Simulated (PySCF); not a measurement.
Gas-phase reaction: 2 SiCl₂ + O₂ ⇌ 2 SiOCl₂

Computed with PySCF and rigid-rotor harmonic-oscillator thermochemistry at 1 bar. † marks an energy on the PBE0/def2-TZVP geometry and frequencies; other levels use their own. MP2 and CCSD(T) freeze the core. Open shells (unrestricted): O₂ (multiplicity 3); the rest are closed-shell singlets. B3LYP is the form with VWN-RPA correlation. SiOCl₂: computed as isolated molecules; such fragments, hydroxides, amides, oligomers or adducts are transient or little studied in the gas. MP2 isn't extrapolated to the basis-set limit; its ΔH°(298 K) is -546.1 kJ in def2-SVP and -636.4 kJ in def2-TZVPP. CCSD(T) isn't extrapolated to the basis-set limit; its ΔH°(298 K) is -476.3 kJ in def2-SVP and -567.3 kJ in def2-TZVPP. The harmonic model lacks anharmonicity and excited electronic states, which grow with temperature; levels with a mode under 35 cm⁻¹ are left out.

```csv
level,"ΔE electronic, kJ","ΔH°(298 K), kJ","ΔS°(298 K), J/K","ΔG°(600 K), kJ"
B3LYP/def2-TZVP†,-531,-522,-166,-423
CCSD(T)/def2-SVP†,-485,-476,-166,-377
CCSD(T)/def2-TZVPP†,-576,-567,-166,-468
HF/def2-TZVP†,-470,-462,-166,-362
M06-2X/def2-TZVP†,-553,-544,-166,-445
MP2/def2-TZVPP†,-645,-636,-166,-537
PBE/def2-SVP,-463,-455,-163,-358
r2SCAN/def2-TZVP†,-575,-566,-166,-467
```
ΔH° is lowest at MP2/def2-TZVPP† and highest at PBE/def2-SVP. No reference value is set beside these.
